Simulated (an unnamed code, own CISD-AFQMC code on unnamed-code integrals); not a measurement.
CH2O, SMILES `[CH]O` (H–C–O–H torsion 0°) (charge 0, multiplicity 1).

Z-matrix (Å, degrees):
```
O
H 1 0.9745
C 1 1.2986 2 115.86
H 3 1.1225 1 107.30 2 0.03
```
Charge 0, spin multiplicity 1.

Frozen-core energies in cc-pVDZ from the unnamed code at a geometry from PBE0-D3(BJ)/def2-TZVP; the HF reference has <S^2> = 0.00 (restricted, and unstable towards unrestricted orbitals) and the T1 diagnostic is 0.019.

```tsv
level	energy (Ha)
HF	-113.79202
MP2	-114.09526
CCSD	-114.11867
```

### Question
Estimate the energies of CCSD(T), CCSDT, CCSDT(Q), phaseless AFQMC, CISD trial (own CISD-AFQMC code on the unnamed code integrals; ±0.36 mHa) and CCSDTQ, and give each level's difference from CCSDTQ.

### Answer

```json
[
 {"level": "MP2", "energy (Ha)": "-114.09526", "difference from CCSDTQ (mHa)": "33.88"},
 {"level": "CCSD", "energy (Ha)": "-114.11867", "difference from CCSDTQ (mHa)": "10.47"},
 {"level": "CCSD(T)", "energy (Ha)": "-114.12771", "difference from CCSDTQ (mHa)": "1.43"},
 {"level": "CCSDT", "energy (Ha)": "-114.12838", "difference from CCSDTQ (mHa)": "0.76"},
 {"level": "CCSDT(Q)", "energy (Ha)": "-114.12923", "difference from CCSDTQ (mHa)": "-0.08"},
 {"level": "phaseless AFQMC, CISD trial (own CISD-AFQMC code on the unnamed code integrals; ±0.36 mHa)", "energy (Ha)": "-114.12861", "difference from CCSDTQ (mHa)": "0.53"},
 {"level": "CCSDTQ", "energy (Ha)": "-114.12914", "difference from CCSDTQ (mHa)": "0.00"}
]
```
